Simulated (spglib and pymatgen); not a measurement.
```cif
data_Mn2Nb8S16
_chemical_formula_sum 'Mn2 Nb8 S16'
_space_group_name_H-M_alt 'P63/mmc'
_space_group_IT_number 194
_space_group_name_Hall '-P 6c 2c'
_cell_length_a 6.73514
_cell_length_b 6.73514
_cell_length_c 12.48919
_cell_angle_alpha 90.000
_cell_angle_beta 90.000
_cell_angle_gamma 120.000
loop_
_atom_site_label
_atom_site_type_symbol
_atom_site_symmetry_multiplicity
_atom_site_Wyckoff_symbol
_atom_site_fract_x
_atom_site_fract_y
_atom_site_fract_z
_atom_site_occupancy
Mn1 Mn 2 a 0.00000 0.00000 0.00000 1
Nb1 Nb 6 h 0.50690 0.01380 0.25000 1
Nb2 Nb 2 b 0.00000 0.00000 0.25000 1
S1 S 4 f 0.66667 0.33333 0.12140 1
S2 S 12 k 0.16802 0.33605 0.12562 1
```

**Question.** List the strongest reflections for Cu Kα radiation (λ = 1.54184 Å).

**Answer.** Simulated powder pattern, Cu Kα, λ = 1.54184 Å (kinematic, ideal powder, no thermal factors, no anomalous dispersion; the 30 strongest lines at most, above 1 %, up to 2θ = 90°):

```json
[
 {"2θ (°)": "14.18", "d (Å)": "6.245", "I/Imax (%)": "88", "hkl": "(0002)"},
 {"2θ (°)": "15.19", "d (Å)": "5.833", "I/Imax (%)": "6.7", "hkl": "(1 0 -1 0)"},
 {"2θ (°)": "20.84", "d (Å)": "4.263", "I/Imax (%)": "6.4", "hkl": "(1 0 -1 2)"},
 {"2θ (°)": "26.47", "d (Å)": "3.368", "I/Imax (%)": "2.0", "hkl": "(1 1 -2 0)"},
 {"2θ (°)": "28.59", "d (Å)": "3.122", "I/Imax (%)": "4.3", "hkl": "(0004)"},
 {"2θ (°)": "30.15", "d (Å)": "2.964", "I/Imax (%)": "2.8", "hkl": "(1 1 -2 2)"},
 {"2θ (°)": "30.66", "d (Å)": "2.916", "I/Imax (%)": "35", "hkl": "(2 0 -2 0)"},
 {"2θ (°)": "31.50", "d (Å)": "2.840", "I/Imax (%)": "20", "hkl": "(2 0 -2 1)"},
 {"2θ (°)": "32.53", "d (Å)": "2.753", "I/Imax (%)": "2.2", "hkl": "(1 0 -1 4)"},
 {"2θ (°)": "33.93", "d (Å)": "2.642", "I/Imax (%)": "62", "hkl": "(2 0 -2 2)"},
 {"2θ (°)": "37.66", "d (Å)": "2.389", "I/Imax (%)": "11", "hkl": "(2 0 -2 3)"},
 {"2θ (°)": "42.41", "d (Å)": "2.131", "I/Imax (%)": "100", "hkl": "(2 0 -2 4)"},
 {"2θ (°)": "43.48", "d (Å)": "2.082", "I/Imax (%)": "5.3", "hkl": "(0006)"},
 {"2θ (°)": "47.95", "d (Å)": "1.897", "I/Imax (%)": "5.0", "hkl": "(2 0 -2 5)"},
 {"2θ (°)": "54.13", "d (Å)": "1.694", "I/Imax (%)": "16", "hkl": "(2 0 -2 6)"},
 {"2θ (°)": "54.50", "d (Å)": "1.684", "I/Imax (%)": "34", "hkl": "(2 2 -4 0)"},
 {"2θ (°)": "56.61", "d (Å)": "1.626", "I/Imax (%)": "13", "hkl": "(2 2 -4 2)"},
 {"2θ (°)": "59.18", "d (Å)": "1.561", "I/Imax (%)": "8.9", "hkl": "(0008)"},
 {"2θ (°)": "60.87", "d (Å)": "1.522", "I/Imax (%)": "2.5", "hkl": "(2 0 -2 7)"},
 {"2θ (°)": "62.69", "d (Å)": "1.482", "I/Imax (%)": "3.1", "hkl": "(2 2 -4 4)"},
 {"2θ (°)": "63.83", "d (Å)": "1.458", "I/Imax (%)": "4.2", "hkl": "(4 0 -4 0)"},
 {"2θ (°)": "64.32", "d (Å)": "1.448", "I/Imax (%)": "2.0", "hkl": "(4 0 -4 1)"},
 {"2θ (°)": "65.76", "d (Å)": "1.420", "I/Imax (%)": "8.5", "hkl": "(4 0 -4 2)"},
 {"2θ (°)": "68.13", "d (Å)": "1.376", "I/Imax (%)": "7.1", "hkl": "(2 0 -2 8)"},
 {"2θ (°)": "71.39", "d (Å)": "1.321", "I/Imax (%)": "20", "hkl": "(4 0 -4 4)"},
 {"2θ (°)": "72.16", "d (Å)": "1.309", "I/Imax (%)": "6.7", "hkl": "(2 2 -4 6)"},
 {"2θ (°)": "80.41", "d (Å)": "1.194", "I/Imax (%)": "4.8", "hkl": "(4 0 -4 6)"},
 {"2θ (°)": "84.36", "d (Å)": "1.148", "I/Imax (%)": "4.7", "hkl": "(2 0 -2 10)"},
 {"2θ (°)": "84.66", "d (Å)": "1.145", "I/Imax (%)": "19", "hkl": "(2 2 -4 8)"},
 {"2θ (°)": "88.75", "d (Å)": "1.102", "I/Imax (%)": "3.3", "hkl": "(4 2 -6 0)"}
]
```

Structure: Materials Project mp-3669, relaxed with DFT. Worked out with spglib and pymatgen to 0.01 Å.
